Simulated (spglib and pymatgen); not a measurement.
Nd5P12Ru19 in P-62m

Space group P-62m (No. 189); a = 12.627 Å, b = 12.627 Å, c = 4.014 Å, α = 90.00°, β = 90.00°, γ = 120.00°

```
atom  site  symmetry       x       y       z
----  ----  --------  ------  ------  ------
Nd      3g       m2m  0.8157  0.8157  0.5000
Nd      2c      -6..  0.3333  0.6667  0.0000
P       3f       m2m  0.1867  0.1867  0.0000
P       6k       m..  0.3064  0.4763  0.5000
P       3f       m2m  0.0000  0.3743  0.0000
Ru      3f       m2m  0.0000  0.5548  0.0000
Ru      3g       m2m  0.2844  0.2844  0.5000
Ru      6j       m..  0.1937  0.3779  0.0000
Ru      6k       m..  0.1248  0.4906  0.5000
Ru      1a      -62m  0.0000  0.0000  0.0000
```

Question: How many optical modes are there at Γ, of which symmetry, and which show in IR and Raman spectra?

Answer: Point group -6m2, 36 atoms in the primitive cell, 108 modes. Γ = 11A1' + 11A2' + 25E' + 4A1'' + 10A2'' + 11E''. Acoustic: E' + A2''. IR active: 24E' + 9A2''. Raman active: 11A1' + 24E' + 11E''. Silent: 11A2' + 4A1''. (Labels as in phonopy's character tables, standard setting.)

Question: State what symmetry allows for the dielectric, piezoelectric and elastic tensors.

Answer: 
```
Item                                                                                   Result
------------------------  -------------------------------------------------------------------
Point group                                                                              -6m2
Centre of inversion                                                                        no
Chiral (Sohncke) group                                                                     no
Spontaneous polarisation                                                            forbidden
Dielectric tensor                                       2 independent; non-zero ε11, ε22, ε33
Piezoelectric tensor                                    1 independent; non-zero d11, d12, d26
Elastic tensor            5 independent; non-zero C11, C12, C13, C22, C23, C33, C44, C55, C66
```

(Cartesian frame: a along x, b in the xy plane; Voigt indices.)

Coordinates from mp-1202750 of the Materials Project (computed, not measured). Worked out with spglib and pymatgen to 0.01 Å.
